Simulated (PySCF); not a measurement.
Gas-phase reaction: SnF4 + F2O ⇌ SnO + 6 F

Method: PySCF energies (xtb for GFN2) plus ideal-gas RRHO corrections (1 bar). † marks an energy on the PBE0/def2-TZVP geometry and frequencies; other levels use their own. Open shells (unrestricted): F (multiplicity 2); the rest are closed-shell singlets. GFN2 has no spin-polarisation term. Spin-orbit splitting is ignored; it lowers the true energy and changes the entropy of F. Sn: scalar-relativistic def2 core potential, no spin-orbit coupling.

GFN2-xTB gives ΔH°(298 K) = 1306 kJ.

Q: What do HF/def2-TZVP†, LDA/def2-TZVP†, PBE0/def2-TZVP give?

A: HF/def2-TZVP†: 753 kJ; LDA/def2-TZVP†: 2069 kJ; PBE0/def2-TZVP: 1516 kJ. For scale, ΔH°(298 K) is 1306 kJ at this level, 1562 kJ at ωB97M-V/def2-TZVP†, and runs from 753 to 2069 kJ over the 18 levels computed († marks an energy on the PBE0/def2-TZVP geometry).
